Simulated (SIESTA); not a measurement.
SIESTA run on Rb₂Te₅ (C2/m, 7 atoms in the cell): self-consistent single point.

Computed with SIESTA 5.4.2 with LDA PW92, numerical atomic orbitals DZP, PseudoDojo LDA standard norm-conserving potentials (rewritten from UPF to PSML).

The change in words: lattice scaled by 0.98. Reference geometry:
```
CELL_PARAMETERS angstrom
      5.86799    -4.63622     0.00000
      5.86799     4.63622     0.00000
     -2.63386     0.00000     5.17721
ATOMIC_POSITIONS crystal
  Rb 0.31837 0.31837 0.64140
  Rb 0.68163 0.68163 0.35860
  Te 0.00000 0.00000 0.00000
  Te 0.85460 0.32992 0.75896
  Te 0.14540 0.67008 0.24104
  Te 0.67008 0.14540 0.24104
  Te 0.32992 0.85460 0.75896
```

Reference input (self-consistent single point, DFT, LDA PW92, numerical atomic orbitals DZP, PseudoDojo LDA standard norm-conserving potentials (rewritten from UPF to PSML)): XC.functional = LDA; XC.authors = PW92; potentials = PseudoDojo LDA standard; PAO.BasisSize = DZP; PAO.EnergyShift = 0.01 Ry; MeshCutoff = 350 Ry; kgrid.MonkhorstPack = 2 2 3; OccupationFunction = FD; ElectronicTemperature = 0.05 eV; MaxSCFIterations = 150; SCF.Mixer.Method = Pulay; SCF.Mixer.Weight = 0.2. This run's input differs from it in these lines:

```diff
@@ -12,5 +12,5 @@
 %block LatticeVectors
-     5.867990000   -4.636220000    0.000000000
-     5.867990000    4.636220000    0.000000000
-    -2.633860000    0.000000000    5.177214000
+     5.750630000   -4.543496000    0.000000000
+     5.750630000    4.543496000    0.000000000
+    -2.581183000    0.000000000    5.073670000
 %endblock LatticeVectors
@@ -18,9 +18,9 @@
 %block AtomicCoordinatesAndAtomicSpecies
-     2.047026149    0.000000000    3.320665060  1
-     7.055093851    0.000000000    1.856548940  1
+     2.006085370   -0.000000000    3.254251938  1
+     6.913991630    0.000000000    1.819418062  1
      0.000000000    0.000000000    0.000000000  2
-     4.951757129   -2.432531910    3.929298337  2
-     4.150362871    2.432531910    1.247915663  2
-     4.150362871   -2.432531910    1.247915663  2
-     4.951757129    2.432531910    3.929298337  2
+     4.852721598   -2.383881481    3.850712583  2
+     4.067355402    2.383881481    1.222957417  2
+     4.067355402   -2.383881481    1.222957417  2
+     4.852721598    2.383881481    3.850712583  2
 %endblock AtomicCoordinatesAndAtomicSpecies
```

Log, with long lists cut:

```
        iscf     Eharris(eV)        E_KS(eV)     FreeEng(eV)     dDmax    Ef(eV) dHmax(eV)
   scf:    1   -15699.707783   -15696.415708   -15696.415762  0.669861 -3.409822  4.985262
   scf:    2   -15697.409439   -15696.971453   -15696.971550  0.057601 -3.491989  2.504695
   scf:    3   -15697.411572   -15697.225709   -15697.225937  0.065812 -3.615611  0.891013
   scf:    4   -15697.325644   -15697.284003   -15697.284468  0.047548 -3.708904  0.109471
   scf:    5   -15697.286949   -15697.285985   -15697.286548  0.004693 -3.696055  0.046374
   scf:    6   -15697.286088   -15697.286097   -15697.286676  0.001493 -3.695366  0.022175
   scf:    7   -15697.286164   -15697.286143   -15697.286739  0.001416 -3.689880  0.006537
   scf:    8   -15697.286146   -15697.286145   -15697.286743  0.000368 -3.689293  0.001313
   scf:    9   -15697.286146   -15697.286145   -15697.286743  0.000060 -3.689298  0.001022
   scf:   10   -15697.286146   -15697.286146   -15697.286743  0.000032 -3.689371  0.000258
SCF Convergence by DM+H criterion
max |DM_out - DM_in|         :     0.0000322597
max |H_out - H_in|      (eV) :     0.0002579554
SCF cycle converged after 10 iterations

Using DM_out to compute the final energy and forces

siesta: E_KS(eV) =           -15697.2861

siesta: E_KS - E_eggbox =    -15697.2861

siesta: Atomic forces (eV/Ang):
     1   -0.018678   -0.000000   -0.017115
     2    0.018678    0.000000    0.017115
     3    0.000000    0.000000    0.000000
     4    0.530273    0.285943    0.986723
     5   -0.530273   -0.285943   -0.986723
     6   -0.530273    0.285943   -0.986723
     7    0.530273   -0.285943    0.986723
   Tot    0.000000    0.000000   -0.000000
   Max    0.986723
   Res    0.504626    sqrt( Sum f_i^2 / 3N )
   Max    0.986723    constrained

   [... lines left out ...]
siesta: FreeEng =    -15697.286743
siesta: Cell volume =        265.129338 Ang**3
siesta:           7.68252343          0.91609781  kBar
   [... lines left out ...]

              0.076   0.025

mulliken: Qtot =       98.000

Mulliken Atomic Populations:
Atom #   charge [q] valence [e]  Species
     1    -0.119585    9.119585  Rb
     2    -0.119585    9.119585  Rb
     3     0.116675   15.883325  Te
     4     0.030624   15.969376  Te
     5     0.030624   15.969376  Te
     6     0.030624   15.969376  Te
     7     0.030624   15.969376  Te
 Total     0.000000
```

The run converged in 10 iterations. Against the reference run the free energy goes down by 4.8 meV/atom, the pressure goes from -1.29 to 0.77 GPa, the largest force goes from 0.701 to 1.156 eV/Å and the gap on the mesh goes from 0.504 to 0.539 eV.

The starting cell comes from a database of computed structures (which also holds hypothetical and non-ambient phases and stackings), without a prior relaxation at this level. For this run, on top of that: lattice scaled by 0.98. Spin-orbit coupling is off. Values carry the incompleteness of an atom-centred basis. The basis of the alkali or alkaline-earth atoms may lack their empty d shell, which can raise the gap. Forces in this geometry exceed 1 eV/Å.
